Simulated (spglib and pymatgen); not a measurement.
Sn2PdAu: one structure

An unreduced description of a crystal follows.

```yaml
crystal:
  lattice:
    - [0.00000, 0.00000, 5.69830]
    - [4.16302, 0.00000, 5.69830]
    - [-6.24453, 3.60528, 0.00000]
  atoms:
    - { symbol: Au, position: [0.78189, 0.56361, 0.18483] }
    - { symbol: Pd, position: [0.28189, 0.56361, 0.18483] }
    - { symbol: Sn, position: [0.51736, 0.56361, 0.85150] }
    - { symbol: Sn, position: [0.04642, 0.56361, 0.51816] }
```

Question: What is the symmetry of this crystal? Give space group, standard cell and sites.

Answer: Trigonal, point group -3m, Pearson symbol hP4; the primitive cell holds 4 atoms. Sites, in one of the equivalent choices of origin:

Space group P-3m1 (No. 164); a = b = 4.163 Å, c = 5.698 Å, α = β = 90.00°, γ = 120.00°

| atom | site | symmetry | x | y | z |
|---|---|---|---|---|---|
| Sn | 2d | 3m. | 0.3333 | 0.6667 | 0.2355 |
| Pd | 1a | -3m. | 0.0000 | 0.0000 | 0.0000 |
| Au | 1b | -3m. | 0.0000 | 0.0000 | 0.5000 |

Structure: Materials Project mp-1218970, relaxed with DFT. Analysis: spglib and pymatgen, 0.01 Å.
